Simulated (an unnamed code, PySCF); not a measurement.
Caution: the highest occupied level lies above zero, so the state may not be bound. This singlet lies 1.74 eV below the relaxed triplet at the level frozen-core CCSD(T)/aug-cc-pVTZ // PBE0-D3(BJ)/def2-TZVPD (unnamed code).

Cartesian coordinates (Å):
SMILES: [NH2][Al-][F]
```xyz
5

N     -0.6581    -0.0234    -0.0034
Al     0.9538    -0.9163     0.0595
F      2.0369     0.4357    -0.0106
H     -0.7726     0.9819    -0.0624
H     -1.5600    -0.4779     0.0169
```
Charge -1, spin multiplicity 1.

Problem. Give the HOMO and total energy at the level PBE-D3(BJ)/def2-TZVPD // PBE0-D3(BJ)/def2-TZVPD in PySCF 2.14.0.

Solution. 
HOMO: 0.84 eV
total energy: -10833.83 eV
